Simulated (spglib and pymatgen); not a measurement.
```
CELL_PARAMETERS angstrom
      0.00000     5.14820     5.14820
      5.14820     0.00000     5.14820
      5.14820     5.14820     0.00000
ATOMIC_POSITIONS crystal
  Li 0.50000 0.50000 0.00000
  Li 0.00000 0.00000 0.50000
  Li 0.00000 0.50000 0.50000
  Li 0.50000 0.00000 0.00000
  Li 0.50000 0.00000 0.50000
  Li 0.00000 0.50000 0.00000
  Co 0.00000 0.00000 0.00000
  Cl 0.75000 0.75000 0.75000
  Cl 0.25000 0.25000 0.25000
  Cl 0.23744 0.23744 0.76256
  Cl 0.76256 0.76256 0.23744
  Cl 0.76256 0.23744 0.23744
  Cl 0.23744 0.76256 0.76256
  Cl 0.23744 0.76256 0.23744
  Cl 0.76256 0.23744 0.76256
```

Q: Compute the reciprocal basis b1, b2, b3 (a_i·b_j = 2π δ_ij).

A: rows in 1/Å:
```
-0.6102   0.6102   0.6102
 0.6102  -0.6102   0.6102
 0.6102   0.6102  -0.6102
```

Zone volume 0.9090 Å⁻³.

Q: How many irreducible k-points remain of a Γ-centred 8×8×8 mesh, with time reversal?

A: 29 of 512.

The structure is the DFT-relaxed one (GGA, GGA+U or r2SCAN) of Materials Project entry mp-505391. Analysis: spglib and pymatgen, 0.01 Å.
